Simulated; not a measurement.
A set of cells, compared by their band gap.

Cell A: Ge (P4₃2₁2), 12 atoms in the cell; this is a cell whose start was taken from, or built on, an entry of a structure database, and that this text hasn't matched to a measured one, k-point mesh 6×6×6 on the run's own vectors.
```yaml
crystal:
  lattice:
    - [6.01954, 0.00000, 0.00000]
    - [0.00000, 6.01954, 0.00000]
    - [0.00000, 0.00000, 7.13376]
  atoms:
    - { symbol: Ge, position: [0.08721, 0.08721, 0.00000] }
    - { symbol: Ge, position: [0.41279, 0.58721, 0.75000] }
    - { symbol: Ge, position: [0.91279, 0.91279, 0.50000] }
    - { symbol: Ge, position: [0.58721, 0.41279, 0.25000] }
    - { symbol: Ge, position: [0.17053, 0.37044, 0.25179] }
    - { symbol: Ge, position: [0.12956, 0.67053, 0.00179] }
    - { symbol: Ge, position: [0.82947, 0.62956, 0.75179] }
    - { symbol: Ge, position: [0.87044, 0.32947, 0.50179] }
    - { symbol: Ge, position: [0.67053, 0.12956, 0.99821] }
    - { symbol: Ge, position: [0.62956, 0.82947, 0.24821] }
    - { symbol: Ge, position: [0.32947, 0.87044, 0.49821] }
    - { symbol: Ge, position: [0.37044, 0.17053, 0.74821] }
```

Cell B: Ge (Ia-3), 8 atoms in the cell; this is a cell whose start was taken from, or built on, an entry of a structure database, and that this text hasn't matched to a measured one, k-point mesh 8×8×8 on the run's own vectors.
```xyz
8
Lattice="-3.5296 3.5296 3.5296 3.5296 -3.5296 3.5296 3.5296 3.5296 -3.5296" Properties=species:S:1:pos:R:3 pbc="T T T"
Ge     1.0499     2.4797     4.5795
Ge     2.4797     1.0499    -1.0499
Ge     2.4797     2.4797     2.4797
Ge     1.0499     1.0499     1.0499
Ge     2.4797     4.5795     1.0499
Ge     1.0499    -1.0499     2.4797
Ge     1.0499     4.5795    -1.0499
Ge     2.4797    -1.0499     4.5795
```

Computed with an electronic-structure code (plane waves, PAW), its PAW set soft_1, cutoff 500 eV. The structures are at rest with PBE; other levels are single points on them. Neutral cells; Fermi-Dirac smearing of at most 0.05 eV in the solids, energies taken to zero width. The lattices are those relaxed with PBE, so at other levels the solids can be strained. The structures are the rest points that the relaxations reached, not proven lowest. The runs are scalar-relativistic, without spin-orbit coupling. A dispersion term ran beside these levels; it doesn't touch the electrons. Gaps are highest filled to lowest empty Kohn-Sham level on the run's k-point mesh, states of defects and surfaces included; edges off the mesh make the true gap smaller, and under 0.08 eV counts as none; a gap is called direct where the least direct separation is within 0.02 eV of it.

Problem. Give the band gap (eV) at the level r2SCAN, cell by cell.

Solution. 
| system | r2SCAN |
|---|---|
| A | 0.60 (direct) |
| B | none |

With r2SCAN the value of A exceeds that of B by 0.6 eV.

The program is a first-principles code.
